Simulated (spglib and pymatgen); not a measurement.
YZrFe4 structure problem

A powder of YZrFe4 is cubic.

Simulated powder pattern, Mo Kα, λ = 0.71073 Å (kinematic, ideal powder, no thermal factors, no anomalous dispersion; the 18 strongest lines at most, above 1 %, up to 2θ = 45°):

```tsv
2θ (°)	I/Imax (%)
15.99	42
18.77	100
19.61	27
27.88	18
29.61	34
32.30	27
36.24	7.7
37.62	11
38.07	8.5
43.18	8.6
44.38	18
```

Problem. Assign Miller indices and find the cell.

Solution. With 1/d² = (h² + k² + l²)/a², the values of sin²θ stand in the ratios 8 : 11 : 12 : 24 : 27 : 32 : 40 : 43 : 44 : 56 : 59. Centring F, a = 7.227 Å, b = 7.227 Å, c = 7.227 Å, α = 90.00°, β = 90.00°, γ = 90.00°. Lines: 15.99° (220), 18.77° (311), 19.61° (222), 27.88° (422), 29.61° (511)+(333), 32.30° (440), 36.24° (620), 37.62° (533), 38.07° (622), 43.18° (642), 44.38° (731)+(553). The structure behind the pattern has space group F-43m (No. 216); the lines alone need not fix it.

Coordinates from mp-1215709 of the Materials Project (computed, not measured). Worked out with spglib and pymatgen to 0.01 Å.
